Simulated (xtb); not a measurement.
C4H7BO, SMILES C1C(=CB1O)C. All values are semi-empirical tight-binding results from xtb (GFN2-xTB unless named), good for trends rather than for accurate numbers. Coordinates come from a GFN2-xTB optimisation. The structure was generated by enumeration, and PubChem lists no compound with its InChIKey, so it may never have been made. Other conformers were not sampled.

### Question
Estimate the properties. (Estimate from the structure and the level; the computed values follow.)

### Answer

```
Quantity                                        Result
---------------------------------------  -------------
point group as xtb finds it                         Cs
orbital gap                                    4.17 eV
dipole moment                                   1.22 D
zero-point energy                        64.8 kcal/mol
G − E(el) at 298.15 K (modified RRHO)    45.8 kcal/mol
static polarisability (D4 model)            60.4 bohr³
solvation energy, GFN2-xTB/ALPB(water)   -5.0 kcal/mol
solvation energy, GFN2-xTB/ALPB(ch2cl2)  -5.8 kcal/mol
```

### Question
Give the IR lines (harmonic; lines under 4 % of the strongest left out, lines within 3 cm⁻¹ merged). (The exact figures need the calculation; the answer reports its results.)

### Answer
ν (cm⁻¹): 620 (m), 806 (w), 895 (w), 1065 (m), 1288 (w), 1413 (vs), 1660 (w), 2969 (w), 2990 (w), 3005 (w), 3030 (w), 3062 (m) (against the strongest line: vs over 80 %, s over 45 %, m over 15 %, w over 4 %, vw less)
